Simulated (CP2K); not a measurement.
Band structure of FeSi2 (P1, 3 atoms in the cell).

```xyz
3
Lattice="2.6794 0.0000 0.0000 0.0000 2.6794 0.0000 0.0000 0.0000 5.1049" Properties=species:S:1:pos:R:3 pbc="T T T"
Fe     0.0162     0.0214     0.0772
Si     1.3851     1.4219     3.6497
Si     1.2781     1.2362     1.3780
```

Computed with LDA (Pade form), GPW, DZVP-MOLOPT-SR-GTH basis, GTH-PADE potentials (GTH_POTENTIALS) in CP2K.

Settings: CUTOFF = 600 Ry; REL_CUTOFF = 60 Ry; SMEAR/METHOD = GAUSSIAN; SIGMA = 0.1 eV; KPOINTS/SCHEME = MONKHORST-PACK 9 9 5; XC_FUNCTIONAL = PADE; Fe/BASIS_SET = DZVP-MOLOPT-SR-GTH-q16; Fe/POTENTIAL = GTH-PADE-q16; Si/BASIS_SET = DZVP-MOLOPT-SR-GTH-q4; Si/POTENTIAL = GTH-PADE-q4; METHOD = GPW; EPS_DEFAULT = 1e-10; EXTRAPOLATION = USE_GUESS; NGRIDS = 5.

The starting cell comes from a database of computed structures (which also holds hypothetical and non-ambient phases and stackings), without a prior relaxation at this level. Its atoms were displaced at random from the sites of space group no. 123. Spin polarisation is off. Values carry the incompleteness of an atom-centred basis.

Levels in eV from the Fermi level, bands 9 to 14:
```csv
point,9,10,11,12,13,14
Γ,-1.73,-1.41,-1.34,-0.46,4.69,4.73
X,-3.82,-3.04,-1.93,-0.97,0.15,1.46
M,-4.28,-3.47,-2.17,0.25,0.27,2.66
Z,-2.44,-1.49,-1.42,-0.46,2.65,6.02
R,-3.21,-2.35,-1.92,-0.98,0.71,2.62
A,-3.10,-3.08,-1.68,0.25,0.27,0.32
```

Bands cross the Fermi level along this path, so the cell is metallic at this level.

Higher empty bands are left out: an atom-centred basis made for the valence describes them poorly.
